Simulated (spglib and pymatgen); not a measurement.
**NdHO₂: one structure**

This cell was written in a non-standard basis with a shifted origin.

```xyz
8
Lattice="0.0000 3.8327 0.0000 -6.2652 3.8327 5.9583 4.3742 3.8327 0.0000" Properties=species:S:1:pos:R:3 pbc="T T T"
H     -2.4099     6.7120     3.5330
H     -2.8962     4.7956     4.1344
Nd    -0.6230     4.4726     1.9992
Nd    -4.6831     6.3890     5.6682
O     -0.5850     2.5491     0.6257
O      1.5441     4.4655     1.0833
O     -1.5145     6.3395     3.5044
O     -3.7916     4.4231     4.1630
```

### Question
Reduce this cell to its standard setting and name the space group.

### Answer
Monoclinic, point group 2, Pearson symbol mP8; the primitive cell holds 8 atoms. Sites, in one of the equivalent choices of origin:

Space group P2₁ (No. 4); a = 4.3742 Å, b = 3.8328 Å, c = 6.2512 Å, α = γ = 90.00°, β = 107.61°

```tsv
atom	site	symmetry	x	y	z
Nd	2a	1	0.6690	0.2775	0.3079
H	2a	1	0.0338	0.3618	0.9495
O	2a	1	0.2400	0.2756	0.4616
O	2a	1	0.2364	0.2646	0.9447
```

Structure: Materials Project mp-625359, relaxed with DFT. (spglib and pymatgen; tolerance 0.01 Å.)
